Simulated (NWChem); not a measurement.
System: C$_{2}$H$_{5}$InO; SMILES [CH]([InH][OH])=C

```xyz
9

In    -0.3109    -0.4406     0.0000
H     -1.4666    -1.7079     0.0000
C     -0.4532     1.6987     0.0000
C      0.6357     2.4767     0.0000
H     -1.4365     2.1858     0.0000
H      0.5735     3.5730     0.0000
H      1.6527     2.0657     0.0000
O      1.5711    -1.1410     0.0000
H      2.2458    -0.4538     0.0000
```
Atoms are numbered in this order, from 1.

All runs: NWChem. Structure relaxed at the PBE0/def2-SVP level. def2 effective core potentials on In; no spin-orbit coupling.

For level PBE0/def2-SVP (core potentials):

```
Property                     Result
---------------------------  ------
highest occupied level (eV)   -7.69
orbital gap (eV)               6.29
dipole (D)                     2.44
```

Q: What are these values for level PBE0/STO-3G (all-electron, non-relativistic)?

A: 
| Quantity | Value |
|---|---|
| highest occupied level (eV) | -4.01 |
| orbital gap (eV) | 6.11 |
| dipole (D) | 0.73 |
